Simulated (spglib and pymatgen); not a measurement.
Space group I4/mmm (No. 139); a = b = 3.751 Å, c = 11.902 Å, α = β = γ = 90.00°

| atom | site | symmetry | x | y | z |
|---|---|---|---|---|---|
| Ca | 4e | 4mm | 0.0000 | 0.0000 | 0.3546 |
| Mn | 2a | 4/mmm | 0.0000 | 0.0000 | 0.0000 |
| O | 4e | 4mm | 0.0000 | 0.0000 | 0.1638 |
| O | 4c | mmm. | 0.0000 | 0.5000 | 0.0000 |

In the conventional cell, repeated periodically, the O atom at (0.0000, 0.0000, 0.1638) of the first cell is removed; no atom relaxes.

What space group results, and how do the sites split?

Tetragonal, point group 4mm (order 8, from 16), Pearson symbol tP13. Geometry alone; nothing is said of energy. Sites in one of the equivalent settings:

Space group P4mm (No. 99); a = 3.7507 Å, b = 3.7507 Å, c = 11.9017 Å, α = 90.00°, β = 90.00°, γ = 90.00°

| atom | site | symmetry | x | y | z |
|---|---|---|---|---|---|
| Ca | 1b | 4mm | 0.5000 | 0.5000 | 0.1454 |
| Ca | 1a | 4mm | 0.0000 | 0.0000 | 0.3546 |
| Mn | 1a | 4mm | 0.0000 | 0.0000 | 0.0000 |
| O | 1b | 4mm | 0.5000 | 0.5000 | 0.3362 |
| O | 2c | 2mm. | 0.0000 | 0.5000 | 0.0000 |
| Ca | 1a | 4mm | 0.0000 | 0.0000 | 0.6454 |
| Ca | 1b | 4mm | 0.5000 | 0.5000 | 0.8546 |
| Mn | 1b | 4mm | 0.5000 | 0.5000 | 0.5000 |
| O | 1a | 4mm | 0.0000 | 0.0000 | 0.8362 |
| O | 1b | 4mm | 0.5000 | 0.5000 | 0.6638 |
| O | 2c | 2mm. | 0.0000 | 0.5000 | 0.5000 |

The structure is the DFT-relaxed one (GGA, GGA+U or r2SCAN) of Materials Project entry mp-1205312. Worked out with spglib and pymatgen to 0.01 Å.
